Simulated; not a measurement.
Zone-centre phonon calculation of the (100) slab of ZnS (cut from a parent of space group no. 216; 8 atoms in the cell) at several settings

```yaml
crystal:
  lattice:
    - [3.73859, 0.00000, 0.00000]
    - [-3.73859, 3.73859, 0.00000]
    - [0.00000, 0.00000, 19.42790]
  atoms:
    - { symbol: S, position: [0.50000, 0.00000, 0.25736] }
    - { symbol: S, position: [0.50000, 0.50000, 0.39601] }
    - { symbol: S, position: [0.50000, 0.00000, 0.53466] }
    - { symbol: S, position: [0.50000, 0.50000, 0.67331] }
    - { symbol: Zn, position: [0.00000, 0.00000, 0.46534] }
    - { symbol: Zn, position: [0.00000, 0.50000, 0.32669] }
    - { symbol: Zn, position: [0.00000, 0.00000, 0.74264] }
    - { symbol: Zn, position: [0.00000, 0.50000, 0.60399] }
```

Base: PBE, PAW files. Its settings: basis.ecutwfc = 420 eV; kpoints.mp_grid.grid = 7 7 1; hamiltonian.xc = pbe; hamiltonian.pseudopotentials = {kind: paw} (an earlier, softer set of the program's PAW files); scf.occupations.method = fermi_dirac; scf.occupations.width = 0.136 eV.

Each line gives the change from the base single point and the result:

- phonons.method: default → dfpt: zone-centre frequencies (cm⁻¹; negative means imaginary) 0, 0, 0, 40, 41, 58, 61, 72, 79, 81, 104, 145, 194, 248, 268, 276, 289, 299, 304, 312, 320, 324, 329, 337.
- kpoints.mp_grid.grid: 7 7 1 → 4 4 1; phonons.method: default → dfpt: zone-centre frequencies (cm⁻¹; negative means imaginary) 0, 0, 0, 39, 40, 58, 60, 72, 78, 81, 97, 144, 193, 244, 262, 274, 289, 299, 304, 312, 320, 324, 328, 336.

The starting cell comes from a database of computed structures (which also holds hypothetical and non-ambient phases and stackings), without a prior relaxation at this level. The slab is cut from that crystal, and its faces are unrelaxed. Its lattice was rescaled in the plane by a random factor within 2.5 % of one. Spin polarisation is off, though cut faces can carry moments; the slab shows no gap. The two faces of this cut differ, and no dipole correction was used.

Frequencies and response belong to this unrelaxed cell, and polar modes hold no LO-TO splitting.

Keys are those of the program.
